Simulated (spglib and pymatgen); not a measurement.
Space group Pnma (No. 62); a = 7.5793 Å, b = 4.6419 Å, c = 8.0458 Å, α = β = γ = 90.00°

```
atom  site  symmetry       x       y       z
----  ----  --------  ------  ------  ------
La      4c       .m.  0.0166  0.2500  0.3067
Sn      4c       .m.  0.1722  0.2500  0.9174
Pt      4c       .m.  0.2083  0.7500  0.0926
```

**Question.** List all atoms of the conventional cell.

**Answer.** 12 atoms, in fractional coordinates:

```json
[
 {"atom": "La", "x": "0.0166", "y": "0.2500", "z": "0.3067"},
 {"atom": "La", "x": "0.4834", "y": "0.7500", "z": "0.8067"},
 {"atom": "La", "x": "0.5166", "y": "0.2500", "z": "0.1933"},
 {"atom": "La", "x": "0.9834", "y": "0.7500", "z": "0.6933"},
 {"atom": "Sn", "x": "0.1722", "y": "0.2500", "z": "0.9174"},
 {"atom": "Sn", "x": "0.3278", "y": "0.7500", "z": "0.4174"},
 {"atom": "Sn", "x": "0.6722", "y": "0.2500", "z": "0.5826"},
 {"atom": "Sn", "x": "0.8278", "y": "0.7500", "z": "0.0826"},
 {"atom": "Pt", "x": "0.2083", "y": "0.7500", "z": "0.0926"},
 {"atom": "Pt", "x": "0.2917", "y": "0.2500", "z": "0.5926"},
 {"atom": "Pt", "x": "0.7083", "y": "0.7500", "z": "0.4074"},
 {"atom": "Pt", "x": "0.7917", "y": "0.2500", "z": "0.9074"}
]
```

The structure is the DFT-relaxed one (GGA, GGA+U or r2SCAN) of Materials Project entry mp-3076. Analysis: spglib and pymatgen, 0.01 Å.
